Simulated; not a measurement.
# zigzag graphene nanoribbon (N = 3, H/H2 edges): bands by functional and under strain, part 3 of 4

What gap, if any, does the zigzag graphene nanoribbon (N = 3, H/H2 edges) have, and how does it change with the functional and under strain?

DFT PBE, plane waves, PAW; relaxation of a wire's period (the session's first sound run).

So far, band gap (eV): step 3 (the wire at its relaxed period, PBE) 0.667; step 4 (LDA PBE, band structure, k-mesh 1×1×25) 0.315; step 5 (PBEsol PBE, band structure, k-mesh 1×1×25) 0.539.

### Step 6. Another level of theory, level r2SCAN, cutoff 500 eV

This step: DFT r2SCAN, plane waves, PAW; bands of a perfect wire at the PBE geometry.

The atoms stay at the PBE geometry and the functional changes. r2SCAN also reads the kinetic-energy density; it often gives larger moments and wider gaps than PBE, at a higher cost. Against the first PBE run of this kind, the cutoff is 500 eV against 420 and the mesh along the wire has 25 points against 33.

Input file input.yaml:

```yaml
crystal:
  lattice:
    - [13.7, 0.0, 0.0]
    - [0.0, 8.76, 0.0]
    - [0.0, 0.0, 2.495784376]
  atoms:
    - { symbol: H, position: [0.253030317, 0.5, 0.0] }
    - { symbol: C, position: [0.332749267, 0.5, 0.0], spin: 0.08 }
    - { symbol: C, position: [0.539580954, 0.5, 0.0] }
    - { symbol: C, position: [0.640907918, 0.5, 0.0], spin: 0.15 }
    - { symbol: C, position: [0.382524967, 0.5, 0.5] }
    - { symbol: C, position: [0.486863589, 0.5, 0.5], spin: 0.12 }
    - { symbol: C, position: [0.698800644, 0.5, 0.5] }
    - { symbol: H, position: [0.749924456, 0.599127866, 0.5] }
    - { symbol: H, position: [0.749924456, 0.400872134, 0.5] }
magnetization:
  spin_polarized: true
kpoints:
  mp_grid: { grid: [1, 1, 25] }
  band_path: { path: ["Γ", Z], npoints: 50 }
scf:
  occupations: { method: fermi_dirac, width: 0.05 }
hamiltonian:
  xc: r2scan
```

Started as:

```
> dft run input.yaml --threads 8 --pin off --max-ram 16384MiB --backend cpu --events-out ev --progress --plain --runs-dir out
```

Numbers of over 12 decimals in the logs are rounded to 6 here.

Log:

```text
[...]
Crystal: 9 atoms, lattice volume = 299.524 Å³
Basis set: ecut = 500 eV, 7643 PW (Γ), exchange–correlation on 400×256×80 points (64 copies of the dense FFT grid, shifted against one another)
Bands: 23, of which v1, the nominal top of the filled ones, is band 14 counted from 1 (13 counted from 0)
Symmetry: 4 space group operations
[...]
k-points: 13 of 25
[...]
k-point 0 ↑: bands = [... 10 lower, -6.2618, -5.6816, -5.0571, -2.2758, 1.2775, 2.0903, 2.2870, 2.4922, ... 5 higher]
  k-point 1 ↑: bands = [... 10 lower, -6.2308, -5.7052, -5.1877, -2.2663, 1.3112, 2.1263, 2.3233, 2.5069, ... 5 higher]
  k-point 2 ↑: bands = [... 10 lower, -6.1385, -5.7880, -5.5501, -2.2400, 1.4116, 2.2338, 2.4319, 2.5446, ... 5 higher]
  k-point 12 ↓: bands = [... 10 lower, -7.4226, -4.2111, -3.8239, -0.6255, 1.1745, 1.6638, 5.4723, 6.1729, ... 5 higher]
[key lines of the parts left out:]
SCF converged after 13 iterations
Magnetization: 1.0000 μB (14.0000 up, 13.0000 down)
Free energy (F): -1557.036877 eV
Fermi energy:    -1.373511 eV
```

Elapsed: 28 s, on 8 threads of AMD EPYC 7R43, shared host; peak memory 1.4 GiB; 2.9 min of CPU time.

The electronic bands at the labelled points (eV, zero at the Fermi level):

```csv
point,up 13,up 14,up 15,up 16,down 12,down 13,down 14,down 15
Γ,-3.68,-0.90,2.65,3.46,-4.20,-3.60,0.82,2.83
halfway,-3.77,-0.79,3.54,3.93,-5.46,-3.30,1.14,4.07
Z,-2.99,-1.27,2.23,2.25,-2.69,-2.57,0.74,2.62
```

The gap is 1.51 eV, against 0.667 eV under PBE at the relaxed period, with an absolute moment of 1.74 μB a cell.

### Step 7. Another level of theory, level PBE, no spin, cutoff 420 eV

This step: DFT PBE, plane waves, PAW; bands of a perfect wire at the PBE geometry.

The same atoms without spin show what the magnetic order does to the bands. Against the first PBE run of this kind, the mesh along the wire has 25 points against 33.

Input file input.yaml:

```yaml
crystal:
  lattice:
    - [13.7, 0.0, 0.0]
    - [0.0, 8.76, 0.0]
    - [0.0, 0.0, 2.495784376]
  atoms:
    - { symbol: H, position: [0.253030317, 0.5, 0.0] }
    - { symbol: C, position: [0.332749267, 0.5, 0.0] }
    - { symbol: C, position: [0.539580954, 0.5, 0.0] }
    - { symbol: C, position: [0.640907918, 0.5, 0.0] }
    - { symbol: C, position: [0.382524967, 0.5, 0.5] }
    - { symbol: C, position: [0.486863589, 0.5, 0.5] }
    - { symbol: C, position: [0.698800644, 0.5, 0.5] }
    - { symbol: H, position: [0.749924456, 0.599127866, 0.5] }
    - { symbol: H, position: [0.749924456, 0.400872134, 0.5] }
kpoints:
  mp_grid: { grid: [1, 1, 25] }
  band_path: { path: ["Γ", Z], npoints: 50 }
scf:
  occupations: { method: fermi_dirac, width: 0.05 }
hamiltonian:
  xc: pbe
```

Log:

```text
[...]
Crystal: 9 atoms, lattice volume = 299.524 Å³
Basis set: ecut = 420 eV, 5845 PW (Γ)
Bands: 23, of which v1, the nominal top of the filled ones, is band 14 counted from 1 (13 counted from 0)
Symmetry: 4 space group operations
[...]
k-points: 13 of 25
[...]
--- Band table (eV; the first three rows and the last of 13) ---
  k-point 0: bands = [... 10 lower, -5.7918, -5.4231, -4.9195, -1.6435, 0.7667, 1.6269, 1.8447, 2.0846, ... 5 higher]
  k-point 1: bands = [... 10 lower, -5.7621, -5.4455, -5.0409, -1.6313, 0.7996, 1.6617, 1.8804, 2.1046, ... 5 higher]
  k-point 2: bands = [... 10 lower, -5.6733, -5.5232, -5.3787, -1.5967, 0.8978, 1.7660, 1.9875, 2.1600, ... 5 higher]
  k-point 12: bands = [... 10 lower, -7.3139, -4.4612, -3.9637, -1.5759, 0.5225, 0.9504, 4.6604, 5.5753, ... 5 higher]
[key lines of the parts left out:]
SCF converged after 14 iterations
Free energy (F): -1552.345715 eV
Fermi energy:    -1.531190 eV
```

Run time: 8.3 s. Hardware: 8 threads; peak memory 0.73 GiB; 46 s of CPU time.

Bands cross the Fermi level, where there was a gap of 0.667 eV under PBE at the relaxed period.

### Step 8. Comparing the runs

Times are for 8 threads of AMD EPYC 7R43, shared host. Results by setting:

```csv
no.,level,band gap (eV),time,memory (GiB)
1,LDA,0.315,16 s,0.83
2,PBEsol,0.539,11 s,0.86
3,r2SCAN,1.514,28 s,1.4
4,"PBE, no spin",0,8.3 s,0.73
```

### Step 9. At a strained period, period over the relaxed period 1.06, k-mesh 1×1×23

This step: DFT PBE, plane waves, PAW; relaxation at a fixed period.

The period is set to 1.06 times the relaxed one and the atoms relax within it: strain changes bond lengths and angles, which shifts the bands against each other. Against the first PBE run of this kind, the mesh along the wire has 23 points against 33.

The cell differs from the one that the last finished run ended in (c 2.496 → 2.646 Å).

Input file input.yaml:

```yaml
crystal:
  lattice:
    - [13.7, 0.0, 0.0]
    - [0.0, 8.76, 0.0]
    - [0.0, 0.0, 2.6455314385]
  atoms:
    - { symbol: H, position: [0.253030317, 0.5, 0.0] }
    - { symbol: C, position: [0.332749267, 0.5, 0.0], spin: 0.08 }
    - { symbol: C, position: [0.539580954, 0.5, 0.0] }
    - { symbol: C, position: [0.640907918, 0.5, 0.0], spin: 0.15 }
    - { symbol: C, position: [0.382524967, 0.5, 0.5] }
    - { symbol: C, position: [0.486863589, 0.5, 0.5], spin: 0.12 }
    - { symbol: C, position: [0.698800644, 0.5, 0.5] }
    - { symbol: H, position: [0.749924456, 0.599127866, 0.5] }
    - { symbol: H, position: [0.749924456, 0.400872134, 0.5] }
magnetization:
  spin_polarized: true
kpoints:
  mp_grid: { grid: [1, 1, 23] }
  band_path: { path: ["Γ", Z], npoints: 50 }
scf:
  occupations: { method: fermi_dirac, width: 0.05 }
hamiltonian:
  xc: pbe
relax:
  max_steps: 40
  f_tol: 0.02
output:
  stress: true
```

Log:

```text
Warning: output.stress: scf.convergence.dr2_threshold = 1e-7 eV (the SCF's general default) is looser than the 9e-10 eV advised for a printed stress (1e-10 eV for each atom of the cell: 9). What an SCF threshold leaves in a stress goes as its square root, and in the free energy as the threshold itself, and one threshold admits the most on a small cell: [figures from the program's tests cut] Every solve of this run an [...]
[...]
Crystal: 9 atoms, lattice volume = 317.496 Å³
Basis set: ecut = 420 eV, 6265 PW (Γ), exchange–correlation on 192×120×36 points (8 copies of the dense FFT grid, shifted against one another)
Bands: 23, of which v1, the nominal top of the filled ones, is band 14 counted from 1 (13 counted from 0)
Symmetry: 4 space group operations
[...]
k-points: 12 of 23
[...]
Starting moments: Σ|m| = 0.35 μB on 3 of 9 sites
[...]
SCF iter   1: F=—  HF=-1556.053705 eV  |F-HF|=—  |Δ(HF+E_count)|=         —  Δρ=2.93e-2 (↑2.81e-2 ↓2.93e-2)  dr2=1.18e1  dr2_m=6.05e-3  M=0.155 μB ∫|m|=0.209 μB  β_m=0.30  ethr=3.10e-3  ⟨swp⟩=6.9  Hψ=3136  notcnv=0  defer=7
[...]
SCF iter  13: F=-1551.974169 eV  HF=-1551.974168 eV  |F-HF|=1.58e-7  |Δ(HF+E_count)|=   1.87e-6  Δρ=3.63e-6 (↑3.63e-6 ↓3.57e-6)  dr2=6.75e-8  dr2_m=2.57e-8  M=0.999 μB ∫|m|=1.395 μB  ethr=2.78e-9  ⟨swp⟩=3.3  Hψ=1307  notcnv=0
SCF 1 converged in 13 iterations: F = -1551.974169 eV  dr2 = 6.75e-8
[...]
relax step   1: F+E_penalty+E_count = -1551.97416850 eV  Δ(F+E_penalty+E_count) = +0.000e0 eV  max|allowed force component| = 7.296e-1 eV/Å  Δτ_max = 0.0000 Å  (13 SCF iters, dr2 threshold 1.00e-5 eV, accepted)
[...]
SCF iter   7: F=-1551.991465 eV  HF=-1551.991465 eV  |F-HF|=4.83e-9  |Δ(HF+E_count)|=   4.81e-7  Δρ=5.59e-6 (↑5.59e-6 ↓5.17e-6)  dr2=1.12e-7  dr2_m=5.68e-8  M=0.999 μB ∫|m|=1.387 μB  ethr=2.91e-9  ⟨swp⟩=1.3  Hψ=1405  notcnv=0
SCF 2 converged in 7 iterations: F = -1551.991465 eV  dr2 = 1.12e-7
[...]
relax step   2: F+E_penalty+E_count = -1551.99146515 eV  Δ(F+E_penalty+E_count) = -1.730e-2 eV  max|allowed force component| = 1.715e-1 eV/Å  Δτ_max = 0.0306 Å  (7 SCF iters, dr2 threshold 3.33e-5 eV, accepted)
SCF iter   1: F=—  HF=-1551.991969 eV  |F-HF|=—  |Δ(HF+E_count)|=         —  Δρ=1.86e-4 (↑1.80e-4 ↓1.86e-4)  dr2=2.29e-4  dr2_m=1.26e-5  M=0.998 μB ∫|m|=1.386 μB  β_m=0.30  ethr=7.77e-6  ⟨swp⟩=2.3  Hψ=1430  notcnv=0  defer=91
[...]
SCF iter   6: F=-1551.991956 eV  HF=-1551.991956 eV  |F-HF|=1.39e-8  |Δ(HF+E_count)|=   3.75e-8  Δρ=2.38e-6 (↑2.38e-6 ↓2.10e-6)  dr2=5.15e-9  dr2_m=1.24e-8  M=0.998 μB ∫|m|=1.386 μB  ethr=3.05e-10  ⟨swp⟩=1.9  Hψ=1503  notcnv=0
SCF 3 converged in 6 iterations: F = -1551.991956 eV  dr2 = 5.15e-9
relax step   3: F+E_penalty+E_count = -1551.99195579 eV  Δ(F+E_penalty+E_count) = -4.906e-4 eV  max|allowed force component| = 4.086e-2 eV/Å  Δτ_max = 0.0043 Å  (6 SCF iters, dr2 threshold 1.84e-6 eV, accepted)
SCF iter   1: F=—  HF=-1551.991978 eV  |F-HF|=—  |Δ(HF+E_count)|=         —  Δρ=2.82e-5 (↑2.82e-5 ↓2.75e-5)  dr2=6.02e-6  dr2_m=3.54e-7  M=0.998 μB ∫|m|=1.386 μB  β_m=0.30  ethr=1.13e-7  ⟨swp⟩=2.0  Hψ=1254  notcnv=0  defer=91
[...]
SCF iter   7: F=-1551.991976 eV  HF=-1551.991976 eV  |F-HF|=1.34e-10  |Δ(HF+E_count)|=   1.61e-9  Δρ=2.93e-7 (↑1.97e-7 ↓2.93e-7)  dr2=3.14e-10  dr2_m=1.25e-10  M=0.998 μB ∫|m|=1.386 μB  ethr=3.91e-12  ⟨swp⟩=1.0  Hψ=1444  notcnv=0
SCF 4 converged in 7 iterations: F = -1551.991976 eV  dr2 = 3.14e-10
relax step   4: F+E_penalty+E_count = -1551.99197625 eV  Δ(F+E_penalty+E_count) = -2.046e-5 eV  max|allowed force component| = 8.020e-3 eV/Å  Δτ_max = 0.0006 Å  (7 SCF iters, accepted)
[...]
the band table was solved once a step of the walk had ended and its energy, with any forces and stress, was formed, with the checks that follow a solve (4731 applications of the Hamiltonian). They found nothing against the state; the energy, forces and stress were not computed again (output.eigenvalues in the input reference)
[...]
SCF converged after 7 iterations
Magnetization: 0.9983 μB (13.9991 up, 13.0009 down)
Absolute magnetization: 1.3859 μB (∫|ρ↑−ρ↓|, with the PAW one-centre terms)
[...]
Per-site moments (μB) at R_I (Å): [(-0.00353106, 0.450949), (0.091939, 0.450949), (-0.041538, 0.570595), (0.138812, 0.570595), (-0.048752, 0.588192), (0.124837, 0.588192), (-0.00873075, 0.458679), (0.020492, 0.458679), (0.020492, 0.458679)]
Free energy (F): -1551.991976 eV
[...]
Internal energy: -1551.991379 eV  (E = F + TS)
E sigma→0 (E₀):  -1551.991678 eV
Entropy (-TS):   -0.000597 eV (-0.066 meV/atom)
Fermi energy:    -1.643137 eV
[...]
--- Forces (eV/Å), atoms counted from 1 ---
  atom   1  H     -0.00121130     0.00000000     0.00000000
  atom   2  C      0.00135539     0.00000000     0.00000000
  atom   3  C     -0.00521594     0.00000000     0.00000000
  atom   4  C      0.00255966     0.00000000     0.00000000
  atom   5  C     -0.00724179     0.00000000     0.00000000
  atom   6  C      0.00801889     0.00000000     0.00000000
  atom   7  C     -0.00051999     0.00000000     0.00000000
  atom   8  H      0.00112091     0.00095086     0.00000000
  atom   9  H      0.00112091    -0.00095086     0.00000000
  max |Σ_I F_I| component: 1.33e-5 eV/Å
--- Stress (GPa, compression-positive) ---
        0.008272       0.000000       0.000000
        0.000000       0.007807       0.000000
        0.000000       0.000000      -8.577138
  P = ⅓ Tr σ = -2.8537 GPa (-28.537 kbar)
--- Band table (eV; the first three rows and the last of 24) ---
  k-point 0 ↑: bands = [... 10 lower, -5.7543, -5.3766, -5.3713, -1.9624, 0.7057, 1.5239, 1.7278, 1.9104, ... 5 higher]
  k-point 1 ↑: bands = [... 10 lower, -5.7253, -5.4970, -5.4016, -1.9590, 0.7390, 1.5597, 1.7651, 1.9214, ... 5 higher]
  k-point 2 ↑: bands = [... 10 lower, -5.8093, -5.6395, -5.5105, -1.9514, 0.8387, 1.6662, 1.8768, 1.9438, ... 5 higher]
  k-point 11 ↓: bands = [... 10 lower, -7.4387, -4.4710, -4.0939, -1.3845, 0.5732, 0.9923, 4.4744, 5.1682, ... 5 higher]
--- Relaxed structure (4 steps of the walk, 4 accepted, 0 SCFs on fresh bases) ---
  F+E_penalty+E_count = -1551.99197625 eV   max|allowed force component| = 8.020e-3 eV/Å
  atoms:
    - { symbol: H, position: [0.255502, 0.5, 0.0] }
    - { symbol: C, position: [0.335298, 0.5, 0.0] }
    - { symbol: C, position: [0.539321, 0.5, 0.0] }
    - { symbol: C, position: [0.640289, 0.5, 0.0] }
    - { symbol: C, position: [0.383531, 0.5, 0.5] }
    - { symbol: C, position: [0.487612, 0.5, 0.5] }
    - { symbol: C, position: [0.697080, 0.5, 0.5] }
    - { symbol: H, position: [0.747836, 0.599053, 0.5] }
    - { symbol: H, position: [0.747836, 0.400947, 0.5] }
```

It took 32 s on 8 threads; peak memory 0.88 GiB; 3 min of CPU time.

Step by step:

```csv
step,energy less that of the first step (eV),largest force component (eV/Å)
1,0.0000,0.7296
2,-0.0173,0.1715
3,-0.0178,0.0409
4,-0.0178,0.0080
```

Forces are held to the 4 operations that the run works with; a distortion that breaks them can't arise in this run.

The atoms that moved most (Å):

```
atom      dx      dy     dz  length
  C2   0.035   0.000  0.000   0.035
  H1   0.034   0.000  0.000   0.034
  H9  -0.029   0.001  0.000   0.029
  H8  -0.029  -0.001  0.000   0.029
  C7  -0.024   0.000  0.000   0.024
  C5   0.014   0.000  0.000   0.014
  C6   0.010   0.000  0.000   0.010
  C4  -0.008   0.000  0.000   0.008
```

The relaxed structure:

```cif
data_structure
_symmetry_space_group_name_H-M 'P 1'
_symmetry_Int_Tables_number 1
_cell_length_a 13.7000
_cell_length_b 8.7600
_cell_length_c 2.6455
_cell_angle_alpha 90.000
_cell_angle_beta 90.000
_cell_angle_gamma 90.000
_cell_volume 317.50
loop_
_atom_site_label
_atom_site_type_symbol
_atom_site_fract_x
_atom_site_fract_y
_atom_site_fract_z
_atom_site_occupancy
H1 H 0.25550 0.50000 0.00000 1
C2 C 0.33530 0.50000 0.00000 1
C3 C 0.53932 0.50000 0.00000 1
C4 C 0.64029 0.50000 0.00000 1
C5 C 0.38353 0.50000 0.50000 1
C6 C 0.48761 0.50000 0.50000 1
C7 C 0.69708 0.50000 0.50000 1
H8 H 0.74784 0.59905 0.50000 1
H9 H 0.74784 0.40095 0.50000 1
```

This step gave:

| Quantity | Value |
| --- | --- |
| energy at zero smearing | -1551.9917 eV |
| total moment | 0.9983 μB |
| absolute moment | 1.386 μB |
| band gap | 0.558 eV |

The electronic bands at the labelled points (eV, zero at the Fermi level):

```csv
point,up 13,up 14,up 15,up 16,down 13,down 14,down 15,down 16
Γ,-3.73,-0.32,2.35,3.17,-3.63,0.60,2.47,3.24
halfway,-3.25,-0.41,3.03,3.45,-2.84,0.63,3.46,3.57
Z,-2.89,-0.98,1.99,2.06,-2.53,0.25,2.32,2.48
```

The gap is 0.558 eV, against 0.667 eV under PBE at the relaxed period, with an absolute moment of 1.39 μB a cell.

### Step 10. Strain along the wire, period over the relaxed period 1.03, k-mesh 1×1×24

The period is set to 1.03 times the relaxed one and the atoms relax within it: strain changes bond lengths and angles, which shifts the bands against each other. Against the first PBE run of this kind, the mesh along the wire has 24 points against 33.

The cell differs from the one that the last finished run ended in (c 2.646 → 2.571 Å).

Edit input.yaml of step 9 so:

```diff
@@ -4,3 +4,3 @@
     - [0.0, 8.76, 0.0]
-    - [0.0, 0.0, 2.6455314385]
+    - [0.0, 0.0, 2.5706579073]
   atoms:
@@ -18,3 +18,3 @@
 kpoints:
-  mp_grid: { grid: [1, 1, 23] }
+  mp_grid: { grid: [1, 1, 24] }
   band_path: { path: ["Γ", Z], npoints: 50 }
```

Log:

```text
[...]
Crystal: 9 atoms, lattice volume = 308.510 Å³
Basis set: ecut = 420 eV, 6069 PW (Γ), exchange–correlation on 192×120×36 points (8 copies of the dense FFT grid, shifted against one another)
Bands: 23, of which v1, the nominal top of the filled ones, is band 14 counted from 1 (13 counted from 0)
[...]
- { symbol: C, position: [0.539403, 0.500000, 0.0] }
    - { symbol: C, position: [0.640610, 0.500000, 0.0] }
    - { symbol: C, position: [0.382986, 0.500000, 0.500000] }
    - { symbol: C, position: [0.487297, 0.500000, 0.500000] }
    - { symbol: C, position: [0.697876, 0.500000, 0.500000] }
    - { symbol: H, position: [0.748876, 0.599047, 0.500000] }
    - { symbol: H, position: [0.748876, 0.400953, 0.500000] }
[key lines of the parts left out:]
SCF converged after 7 iterations
Magnetization: 0.9990 μB (13.9995 up, 13.0005 down)
Free energy (F): -1552.366935 eV
Fermi energy:    -1.554837 eV
P = ⅓ Tr σ = -1.5639 GPa (-15.639 kbar)
```

The job ended after 32 s (8 threads; peak memory 0.89 GiB; 2.9 min of CPU time).

The steps of the relaxation:

| step | energy less that of the first step (eV) | largest force component (eV/Å) |
| --- | --- | --- |
| 1 | 0.0000 | 0.4370 |
| 2 | -0.0054 | 0.1358 |
| 3 | -0.0057 | 0.0279 |
| 4 | -0.0057 | 0.0159 |

Forces are held to the 4 operations that the run works with; a distortion that breaks them can't arise in this run.

The atoms that moved most (Å):

```csv
atom,dx,dy,dz,length
C2,0.018,0.000,0.000,0.018
H1,0.017,0.000,0.000,0.017
H9,-0.014,0.001,0.000,0.014
H8,-0.014,-0.001,0.000,0.014
C7,-0.013,0.000,0.000,0.013
C5,0.006,0.000,0.000,0.006
C6,0.006,0.000,0.000,0.006
```

Final coordinates:

```cif
data_structure
_symmetry_space_group_name_H-M 'P 1'
_symmetry_Int_Tables_number 1
_cell_length_a 13.7000
_cell_length_b 8.7600
_cell_length_c 2.5707
_cell_angle_alpha 90.000
_cell_angle_beta 90.000
_cell_angle_gamma 90.000
_cell_volume 308.51
loop_
_atom_site_label
_atom_site_type_symbol
_atom_site_fract_x
_atom_site_fract_y
_atom_site_fract_z
_atom_site_occupancy
H1 H 0.25430 0.50000 0.00000 1
C2 C 0.33408 0.50000 0.00000 1
C3 C 0.53940 0.50000 0.00000 1
C4 C 0.64061 0.50000 0.00000 1
C5 C 0.38299 0.50000 0.50000 1
C6 C 0.48730 0.50000 0.50000 1
C7 C 0.69788 0.50000 0.50000 1
H8 H 0.74888 0.59905 0.50000 1
H9 H 0.74888 0.40095 0.50000 1
```

Numbers from this step:

```yaml
energy_at_zero_smearing: -1552.3668 eV
total_moment: 0.9990 μB
absolute_moment: 1.370 μB
band_gap: 0.608 eV
```

Electronic bands along the path, in eV, zero at the Fermi level:

```
  point  up 13  up 14  up 15  up 16  down 13  down 14  down 15  down 16
      Γ  -3.61  -0.39   2.29   3.11    -3.52     0.53     2.42     3.19
halfway  -3.34  -0.37   3.18   3.46    -2.94     0.66     3.59     3.60
      Z  -2.79  -0.87   2.02   2.07    -2.44     0.28     2.35     2.51
```

The gap is 0.608 eV, against 0.667 eV under PBE at the relaxed period, with an absolute moment of 1.37 μB a cell.

[end of part 3 of 4]

[Logs are printed without paths, hosts, clocks, repeated set-up lines and the standing remarks that a program may print on its own settings, such as how far it seeks lower states.]

[Hosts, paths, dates, database ids (printed as entryN), source tags and the programs' standing remarks are cut or masked in the printed files.]
